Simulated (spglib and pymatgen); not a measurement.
Space group Pnma (No. 62); a = 9.957 Å, b = 7.408 Å, c = 8.438 Å, α = β = γ = 90.00°

```csv
atom,site,symmetry,x,y,z
La,4c,.m.,0.1776,0.2500,0.8100
Nb,4b,-1,0.0000,0.0000,0.5000
Nb,4c,.m.,0.2643,0.2500,0.2678
Cl,4c,.m.,0.1052,0.7500,0.0733
O,8d,1,0.3959,0.0549,0.2001
O,8d,1,0.1738,0.0483,0.3853
O,4c,.m.,0.0032,0.7500,0.4201
O,4c,.m.,0.1708,0.2500,0.0842
```

**Question.** How many optical modes are there at Γ, of which symmetry, and which show in IR and Raman spectra?

**Answer.** Point group mmm, 40 atoms in the primitive cell, 120 modes. Γ = 16Ag + 11B1g + 16B2g + 11B3g + 14Au + 19B1u + 14B2u + 19B3u. Acoustic: B1u + B2u + B3u. IR active: 18B1u + 13B2u + 18B3u. Raman active: 16Ag + 11B1g + 16B2g + 11B3g. Silent: 14Au. (Labels as in phonopy's character tables, standard setting.)

Structure: Materials Project mp-554475, relaxed with DFT. By spglib and pymatgen, symprec 0.01 Å.
